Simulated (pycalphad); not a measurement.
An equivalent pycalphad script:

```python
from pycalphad import Database, equilibrium, calculate, variables as v
import numpy as np
db = Database('COST507.tdb')
comps = ['AL', 'SN', 'VA']
phases = ['BCT_A5', 'FCC_A1', 'LIQUID']
eq = equilibrium(db, comps, phases, {v.X('SN'): 0.867, v.T: np.arange(1600, 349, -50), v.P: 101325, v.N: 1}, output=['HM', 'SM'])
```

All values are pycalphad results on the COST 507 light-alloy database (1999) (1 atm), not direct measurements. The data set is of 1999 and partly superseded. Phase fractions are per mole of atoms.

Results at three of the temperatures:

```
T = 1150.00 K, P = 101325 Pa, N = 1 mol of atoms
G = -86104 J/mol, H = 33648 J/mol, S = 104.13 J/(mol K)  (SER reference)
chemical potentials (J/mol): Al -66239, Sn -89151
phase             fraction      x(Al)      x(Sn)
LIQUID              1.0000     0.1330     0.8670
```

```
T = 1100.00 K, P = 101325 Pa, N = 1 mol of atoms
G = -80929 J/mol, H = 32203 J/mol, S = 102.85 J/(mol K)  (SER reference)
chemical potentials (J/mol): Al -61362, Sn -83931
phase             fraction      x(Al)      x(Sn)
LIQUID              1.0000     0.1330     0.8670
```

```
T = 900.00 K, P = 101325 Pa, N = 1 mol of atoms
G = -60920 J/mol, H = 26426 J/mol, S = 97.05 J/(mol K)  (SER reference)
chemical potentials (J/mol): Al -42611, Sn -63728
phase             fraction      x(Al)      x(Sn)
LIQUID              1.0000     0.1330     0.8670
```

Changes of the phase set, refined by bisection:

```csv
T (°C),phases above,phases below
415.2,liquid,fcc + liquid
229.2,fcc + liquid,bct (Sn) + fcc
```
